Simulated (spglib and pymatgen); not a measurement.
**Eu(Al₂Fe)₄ structure problem**

A powder of Eu(Al2Fe)4 is tetragonal.

Simulated powder pattern, Ag Kα, λ = 0.560885 Å (kinematic, ideal powder, no thermal factors, no anomalous dispersion; the 18 strongest lines at most, above 1 %, up to 2θ = 30°):

| 2θ (°) | I/Imax (%) |
|---|---|
| 5.15 | 37 |
| 7.39 | 39 |
| 10.32 | 41 |
| 10.39 | 59 |
| 11.54 | 28 |
| 12.70 | 44 |
| 14.61 | 74 |
| 14.66 | 77 |
| 14.81 | 100 |
| 16.52 | 21 |
| 17.32 | 19 |
| 20.72 | 17 |
| 20.86 | 42 |
| 23.20 | 16 |
| 23.48 | 20 |
| 25.48 | 23 |
| 25.56 | 28 |
| 29.57 | 22 |

Q: Assign Miller indices and find the cell.

A: Centring I, a = b = 8.822 Å, c = 5.004 Å, α = β = γ = 90.00°. Lines: 5.15° (110), 7.39° (101), 10.32° (220), 10.39° (211), 11.54° (310), 12.70° (301), 14.61° (400), 14.66° (321), 14.81° (202), 16.52° (222), 17.32° (312), 20.72° (440), 20.86° (422), 23.20° (620), 23.48° (323), 25.48° (631), 25.56° (602), 29.57° (642). The structure behind the pattern has space group I4/mmm (No. 139); the lines alone need not fix it.

Structure: Materials Project mp-569200, relaxed with DFT. (spglib and pymatgen; tolerance 0.01 Å.)
